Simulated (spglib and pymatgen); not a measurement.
ErNiGe3 in Cmmm

Space group Cmmm (No. 65); a = 4.093 Å, b = 21.565 Å, c = 4.071 Å, α = β = γ = 90.00°

```csv
atom,site,symmetry,x,y,z
Er,4j,m2m,0.5000,0.3310,0.5000
Ni,4i,m2m,0.0000,0.3888,0.0000
Ge,4i,m2m,0.0000,0.2831,0.0000
Ge,4j,m2m,0.5000,0.0574,0.5000
Ge,4i,m2m,0.0000,0.0576,0.0000
```

The cell is strained by -2 % along [001]; perpendicular directions and fractional coordinates are kept.

Problem. What space group results, and how do the sites split?

Solution. Orthorhombic, point group mmm (order 8, from 8), Pearson symbol oS20. (No energy is implied.) Sites in one of the equivalent settings:

Space group Cmmm (No. 65); a = 4.0930 Å, b = 21.5649 Å, c = 3.9895 Å, α = 90.00°, β = 90.00°, γ = 90.00°

```tsv
atom	site	symmetry	x	y	z
Er	4j	m2m	0.5000	0.3310	0.5000
Ni	4i	m2m	0.0000	0.3888	0.0000
Ge	4i	m2m	0.0000	0.2831	0.0000
Ge	4j	m2m	0.5000	0.0574	0.5000
Ge	4i	m2m	0.0000	0.0576	0.0000
```

Structure: Materials Project mp-1078854, relaxed with DFT. By spglib and pymatgen, symprec 0.01 Å.
